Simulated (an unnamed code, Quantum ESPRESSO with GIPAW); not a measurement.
# Solid-state NMR of HfTaNO3 by GIPAW

The task is to compute the NMR parameters of HfTaNO3 site by site.

Method: DFT, PBEsol, plane-wave PAW (pslibrary 1.0.0 recipes), scalar-relativistic, GIPAW; a patched development version of the program, in Quantum ESPRESSO with GIPAW 8.0dev (patched build).

## 1. Set-up

The structure is orthorhombic, space group Pmm2 (No. 25). The conventional cell has a = 3.469 Å, b = 3.529 Å, c = 5.158 Å, α = 90.00°, β = 90.00°, γ = 90.00°. Nearest to Ta lie 2 N at 1.98 Å and 6 O at 2.00 to 2.41 Å. Nearest to Hf lie 6 O at 2.00 to 2.45 Å and 2 N at 2.34 Å. Nearest to O lie 2 Hf at 2.00 Å and 2 Ta at 2.31 Å. Nearest to O lie 2 Hf at 2.03 Å and 2 Ta at 2.41 Å. Nearest to O lie 2 Ta at 2.00 Å and 2 Hf at 2.45 Å. N has 2 Ta at 1.98 Å and 2 Hf at 2.34 Å nearest. Farther neighbours and most contacts between anions are not listed.

The cell is a computed entry of the Materials Project; it need not be the form that is stable at ambient conditions.

This structure had its atoms and cell relaxed beforehand (DFT, PBEsol, plane-wave PAW (pslibrary 1.0.0 recipes), Quantum ESPRESSO with GIPAW), starting from the database entry, since shieldings follow bond lengths closely.

## 2. The SCF step

GIPAW is a response on top of the ground state, so the wavefunctions come first. Their errors pass straight into the induced current, hence the tight threshold. No empty states are asked for: the response is solved without them. The mesh has a spacing of 0.23 Å⁻¹ at most. The PAW files were made with ld1.x from the pslibrary 1.0.0 recipes, with GIPAW reconstruction switched on.

scf.in reads:

```
&control
  calculation = 'scf'
  prefix = 'x'
  outdir = './tmp/'
  pseudo_dir = './'
/
&system
  ibrav = 0
  nat = 6
  ntyp = 4
  ecutwfc = 55
  ecutrho = 340
  nbnd = 24
/
&electrons
  conv_thr = 1.0d-10
  mixing_beta = 0.7
  electron_maxstep = 100
/
ATOMIC_SPECIES
  Ta 180.948 Ta.pbesol-spn-kjpaw_psl.1.0.0-gipaw.UPF
  Hf 178.490 Hf.pbesol-spn-kjpaw_psl.1.0.0-gipaw.UPF
  O 15.999 O.pbesol-n-kjpaw_psl.1.0.0-gipaw.UPF
  N 14.007 N.pbesol-n-kjpaw_psl.1.0.0-gipaw.UPF
CELL_PARAMETERS angstrom
  3.46931729 0.00000000 0.00000000
  0.00000000 3.52897755 0.00000000
  0.00000000 0.00000000 5.15805651
ATOMIC_POSITIONS crystal
  Ta 0.50000000 0.50000000 0.76078286
  Hf 0.00000000 0.00000000 0.23900731
  O 0.00000000 0.50000000 0.05527206
  O 0.50000000 0.00000000 0.44249671
  O 0.00000000 0.50000000 0.56847734
  N 0.50000000 0.00000000 0.93396372
K_POINTS automatic
  8 8 6 1 1 1
```

Launch:

```sh
mpirun -np 4 pw.x -nk 4 -in scf.in > scf.out
```

The log of the run:

```text
[...]
as large as its charge; the limit is 4.5
     Functions over the limit replaced by smooth ones with the moment of the charge, as mend_augmentation asks: 2
     This moves results (see INPUT_PW). Waves and levels in the save fit builds from 8.0dev_s219 on
     using ibrav=0 with symmetry is DISCOURAGED, use correct ibrav instead

     bravais-lattice index     =            0
     lattice parameter (alat)  =       6.5561  a.u.
     unit-cell volume          =     426.1629 (a.u.)^3
     number of atoms/cell      =            6
     number of atomic types    =            4
     number of electrons       =        48.00
     number of Kohn-Sham states=           24
     kinetic-energy cutoff     =      55.0000  Ry
     charge density cutoff     =     340.0000  Ry
     scf convergence threshold =      1.0E-10
     mixing beta               =       0.7000
     number of iterations used =            8  plain     mixing
     Exchange-correlation= SLA-PW-PSX-PSC
                           (   1   4  10   8   0   0   0)
[...]
Ta               13.00   180.94800     Ta( 1.00)
     Hf               12.00   178.49000     Hf( 1.00)
     O                 6.00    15.99900     O ( 1.00)
     N                 5.00    14.00700     N ( 1.00)

      4 Sym. Ops. (no inversion) found
[...]
number of k points=    48
[...]
Dense  grid:    45217 G-vectors     FFT dimensions: (  40,  40,  60)

     Smooth grid:    23435 G-vectors     FFT dimensions: (  32,  32,  48)

     Initial potential from superposition of free atoms

     starting charge      47.9975, renormalised to      48.0000
     Starting wfcs are   36 randomized atomic wfcs

     Self-consistent Calculation

     iteration #  1     ecut=    55.00 Ry     beta= 0.70
     Davidson diagonalization with overlap
     ethr =  1.00E-02,  avg # of iterations =  1.2

     total energy              =   -1555.64105319 Ry
     estimated scf accuracy    <       2.51958988 Ry

     iteration #  2     ecut=    55.00 Ry     beta= 0.70
     Davidson diagonalization with overlap
     ethr =  5.25E-03,  avg # of iterations =  7.4

     total energy              =   -1556.22390357 Ry
     estimated scf accuracy    <       4.81959809 Ry

     iteration #  3     ecut=    55.00 Ry     beta= 0.70
     Davidson diagonalization with overlap
     ethr =  5.25E-03,  avg # of iterations =  5.7

     total energy              =   -1556.91029472 Ry
     estimated scf accuracy    <       0.30399247 Ry

[...]
total energy              =   -1557.06801900 Ry
[...]
iteration # 22     ecut=    55.00 Ry     beta= 0.70
     Davidson diagonalization with overlap
     ethr =  6.48E-12,  avg # of iterations =  4.4

     total energy              =   -1557.06801900 Ry
     estimated scf accuracy    <          1.7E-10 Ry

     iteration # 23     ecut=    55.00 Ry     beta= 0.70
     Davidson diagonalization with overlap
     ethr =  3.56E-13,  avg # of iterations =  7.2

     End of self-consistent calculation
     [one-electron energies left out]

!    total energy              =   -1557.06801900 Ry
     total all-electron energy =    -61908.459426 Ry
     estimated scf accuracy    <          3.3E-11 Ry

     The total energy is the sum of the following terms:
     one-electron contribution =     -42.88878650 Ry
     hartree contribution      =      54.51062263 Ry
     xc contribution           =    -109.80695260 Ry
     ewald contribution        =    -277.54064735 Ry
     one-center paw contrib.   =   -1181.34225519 Ry

     convergence has been achieved in  23 iterations
[...]
JOB DONE.
```

It took 86 s on 4 MPI ranks of Arm Neoverse N1, shared host; peak memory 0.71 GiB.

It converged in 23 cycles to an estimated accuracy of 3e-11 Ry, on 48 irreducible k-points.

## 3. Magnetic response

The job finds the current that a weak uniform field induces (applied as a long wave, q_gipaw) and the field that this current makes at each nucleus. On atoms with p or d valence electrons much of the paramagnetic part arises close to the nucleus, where the PAW partial waves rebuild the true states. pawproj makes the reconstruction use the PAW data sets' own projectors.

nmr.in reads:

```
&inputgipaw
  job = 'nmr'
  prefix = 'x'
  tmp_dir = './tmp/'
  restart_mode = 'from_scratch'
  verbosity = 'low'
  q_gipaw = 0.01
  spline_ps = .true.
  conv_threshold = 1.0d-11
  use_nmr_macroscopic_shape = .false.
  pawproj(1) = .true.
  pawproj(2) = .true.
  pawproj(3) = .true.
  pawproj(4) = .true.
/
```

Launch:

```sh
mpirun -np 4 gipaw.x -in nmr.in > nmr.out
```

The log of the run:

```text
[banner, memory and clock lines left out]
[a note of our patched build left out]

     Parallelizing q-star over 1 images

     IMPORTANT: XC functional enforced from input :
     Exchange-correlation= PBESOL
                           (   1   4  10   8   0   0   0)
     Any further DFT definition will be discarded
     Please, verify this is what you really want

     In N.pbesol-n-kjpaw_psl.1.0.0-gipaw.UPF the largest augmentation function (projectors 1 and 4, L = 1) is 9.4 times
     as large as its charge; the limit is 4.5
     Functions over the limit replaced by smooth ones with the moment of the charge, as in the saved run: 2

[...]
projs nearly linearly dependent: l=0  n1,n2= 1, 2  s=  0.99147125
[...]
alpha_pv=    136.6244 eV

     spline_ps is .false., expect some extrapolation errors

     q-space interpolation up to    66.00 Rydberg

     GIPAW job: nmr
     NMR macroscopic correction: no
[...]
Computing the magnetic susceptibility     isolve=0    ethr=  0.1000E-10
     Starting from scratch
     k-point #    1 of    48      pool #  1    cpu time:       2.5
[...]
End of magnetic susceptibility calculation

     f-sum rule (1st term):
           -51.1923          0.0000          0.0000
             0.0000        -51.1354          0.0000
             0.0000          0.0000        -51.1896

     f-sum rule (2nd term):
            -1.0937          0.0000          0.0000
             0.0000         -1.1377          0.0000
             0.0000          0.0000         -1.0962

     f-sum rule (should be   -52.2851):
           -52.2860          0.0000          0.0000
             0.0000        -52.2731          0.0000
             0.0000          0.0000        -52.2858

[... susceptibilities left out ...]
     Contributions to the NMR chemical shifts: -------------------------------

     Macroscopic shape contribution in ppm:                    0.00
             0.0000          0.0000          0.0000
             0.0000          0.0000          0.0000
             0.0000          0.0000          0.0000

     Core contribution in ppm:

     Atom  1  Ta  pos: (  0.500000  0.508598  1.131105)  core sigma:        9173.71
     Atom  2  Hf  pos: (  0.000000  0.000000  0.355347)  core sigma:        8991.76
     Atom  3  O   pos: (  0.000000  0.508598  0.082177)  core sigma:         270.50
     Atom  4  O   pos: (  0.500000  0.000000  0.657888)  core sigma:         270.50
     Atom  5  O   pos: (  0.000000  0.508598  0.845192)  core sigma:         270.50
     Atom  6  N   pos: (  0.500000  0.000000  1.388584)  core sigma:         235.22

     Bare contribution in ppm:

     Atom  1  Ta  pos: (  0.500000  0.508598  1.131105)  bare sigma:         -40.48
[...]
Atom  2  Hf  pos: (  0.000000  0.000000  0.355347)  bare sigma:          28.03
[...]
Atom  3  O   pos: (  0.000000  0.508598  0.082177)  bare sigma:         -27.79
[...]
Atom  4  O   pos: (  0.500000  0.000000  0.657888)  bare sigma:         -38.04
[...]
Atom  5  O   pos: (  0.000000  0.508598  0.845192)  bare sigma:         -39.68
[...]
Atom  6  N   pos: (  0.500000  0.000000  1.388584)  bare sigma:        -154.31
[...]
Diamagnetic contribution in ppm:

     Atom  1  Ta  pos: (  0.500000  0.508598  1.131105)  dia sigma:         -73.12
[...]
Atom  2  Hf  pos: (  0.000000  0.000000  0.355347)  dia sigma:         -46.96
[...]
Atom  3  O   pos: (  0.000000  0.508598  0.082177)  dia sigma:          17.84
[...]
Atom  4  O   pos: (  0.500000  0.000000  0.657888)  dia sigma:          17.68
[...]
Atom  5  O   pos: (  0.000000  0.508598  0.845192)  dia sigma:          17.72
[...]
Atom  6  N   pos: (  0.500000  0.000000  1.388584)  dia sigma:           6.51
[...]
Paramagnetic contribution in ppm:

     Atom  1  Ta  pos: (  0.500000  0.508598  1.131105)  para sigma:       -8486.60
[...]
Atom  2  Hf  pos: (  0.000000  0.000000  0.355347)  para sigma:       -7052.17
[...]
Atom  3  O   pos: (  0.000000  0.508598  0.082177)  para sigma:        -134.07
[...]
Atom  4  O   pos: (  0.500000  0.000000  0.657888)  para sigma:        -159.92
[...]
Atom  5  O   pos: (  0.000000  0.508598  0.845192)  para sigma:        -159.83
[...]
Atom  6  N   pos: (  0.500000  0.000000  1.388584)  para sigma:        -309.52
[...]
Paramagnetic US occ-occ contribution in ppm:

     Atom  1  Ta  pos: (  0.500000  0.508598  1.131105)  para_oo sigma:         -27.68
[...]
Atom  2  Hf  pos: (  0.000000  0.000000  0.355347)  para_oo sigma:         -23.34
[...]
Atom  3  O   pos: (  0.000000  0.508598  0.082177)  para_oo sigma:          -0.27
[...]
Atom  4  O   pos: (  0.500000  0.000000  0.657888)  para_oo sigma:          -0.27
[...]
Atom  5  O   pos: (  0.000000  0.508598  0.845192)  para_oo sigma:           0.14
[...]
Atom  6  N   pos: (  0.500000  0.000000  1.388584)  para_oo sigma:           0.12
[...]
Paramagnetic US L_R Q_R contribution in ppm:

     Atom  1  Ta  pos: (  0.500000  0.508598  1.131105)  para_lq sigma:        2272.00
[...]
Atom  2  Hf  pos: (  0.000000  0.000000  0.355347)  para_lq sigma:        2865.71
[...]
Atom  3  O   pos: (  0.000000  0.508598  0.082177)  para_lq sigma:        -209.22
[...]
Atom  4  O   pos: (  0.500000  0.000000  0.657888)  para_lq sigma:        -211.47
[...]
Atom  5  O   pos: (  0.000000  0.508598  0.845192)  para_lq sigma:        -210.55
[...]
Atom  6  N   pos: (  0.500000  0.000000  1.388584)  para_lq sigma:         -52.95
[...]
Total NMR chemical shifts in ppm: ---------------------------------------
     (adopting the Simpson convention for anisotropy and asymmetry)-----------

     Atom  1  Ta  pos: (  0.500000  0.508598  1.131105)  Total sigma:        2817.83
          2628.0624         -0.0000         -0.0000
            -0.0000       3509.6703         -0.0000
            -0.0000         -0.0000       2315.7685

     Ta      1    anisotropy:   1037.75    eta:    0.4514
[...]
Atom  2  Hf  pos: (  0.000000  0.000000  0.355347)  Total sigma:        4763.02
          4956.4354          0.0000         -0.0000
            -0.0000       4819.5227          0.0000
            -0.0000          0.0000       4513.0934

     Hf      2    anisotropy:   -374.89    eta:    0.5478
[...]
Atom  3  O   pos: (  0.000000  0.508598  0.082177)  Total sigma:         -83.01
          -103.3857          0.0000         -0.0000
            -0.0000        -40.4733         -0.0000
            -0.0000         -0.0000       -105.1622

     O       3    anisotropy:     63.80    eta:    0.0418
[...]
Atom  4  O   pos: (  0.500000  0.000000  0.657888)  Total sigma:        -121.52
           -13.5949         -0.0000          0.0000
             0.0000       -172.5319          0.0000
             0.0000         -0.0000       -178.4328

     O       4    anisotropy:    161.89    eta:    0.0547
[...]
Atom  5  O   pos: (  0.000000  0.508598  0.845192)  Total sigma:        -121.70
           -53.4885          0.0000         -0.0000
            -0.0000       -171.0653         -0.0000
             0.0000         -0.0000       -140.5469

     O       5    anisotropy:    102.32    eta:    0.4474
[...]
Atom  6  N   pos: (  0.500000  0.000000  1.388584)  Total sigma:        -274.92
          -326.6699          0.0000          0.0000
             0.0000       -201.1879         -0.0000
             0.0000          0.0000       -296.8981

     N       6    anisotropy:    110.60    eta:    0.4038
[...]
```

Elapsed: 16 min, on 4 MPI ranks; peak memory 0.37 GiB; 63 min of CPU time.

The f-sum rule is met to 0.012 of 52.3 (0.02 %). Converged shieldings require that this miss be small, but a small miss does not prove them. This build smooths some augmentation functions of the files as it reads them, which, it says, moves results; by how much was not measured here.

From the symmetric part of each tensor, with principal values σ11 ≤ σ22 ≤ σ33: σ_iso is their mean, the span is σ33 − σ11 and the skew 3(σ_iso − σ22)/span. (gipaw.x prints an anisotropy in another convention.)

```tsv
site	atom no.	atoms in cell	σ_iso (ppm)	span (ppm)	skew
Ta	1	1	2818	1194	0.48
Hf	2	1	4763	443	-0.38
O(1)	3	1	-83.0	64.7	0.95
O(2)	4	1	-121.5	164.8	0.93
O(3)	5	1	-121.7	117.6	0.48
N	6	1	-274.9	125.5	0.53
```

The macroscopic shape term is switched off. For a spherical sample the valence susceptibility of this run would add about 3 ppm to every site, a rough estimate, since the susceptibility converges slowly and lacks part of the PAW terms. Differences within the crystal don't depend on it, but shieldings of different compounds can't be compared to better than a few ppm without it.

In this run the largest span among the lighter atoms is that of O(2) (site symmetry mm2), with principal values -178.4, -172.5 and -13.6 ppm.

How the isotropic values are made up (ppm). The core part is that of the free atom's core; bare is the current of the smooth valence states; the last two are what the PAW spheres add to the diamagnetic and the paramagnetic current:

```tsv
site	core	bare	reconstruction, dia	reconstruction, para
Ta	9173.7	-40.5	-73.1	-6242.3
Hf	8991.8	28.0	-47.0	-4209.8
O(1)	270.5	-27.8	17.8	-343.6
O(2)	270.5	-38.0	17.7	-371.7
O(3)	270.5	-39.7	17.7	-370.2
N	235.2	-154.3	6.5	-362.3
```

[end of part 1 of 2]

[Banner, clock, file and message-heading lines were taken out of the pw.x and gipaw.x logs.]

[Logs are printed without paths, hosts, clocks, repeated set-up lines and the standing remarks that a program may print on its own settings, such as how far it seeks lower states.]

[Hosts, paths, dates, database ids (printed as entryN), source tags and the programs' standing remarks are cut or masked in the printed files.]

[Where no reference line passes its bar on scatter, no shift is given, so a measured shift of this compound may stand uncompared.]
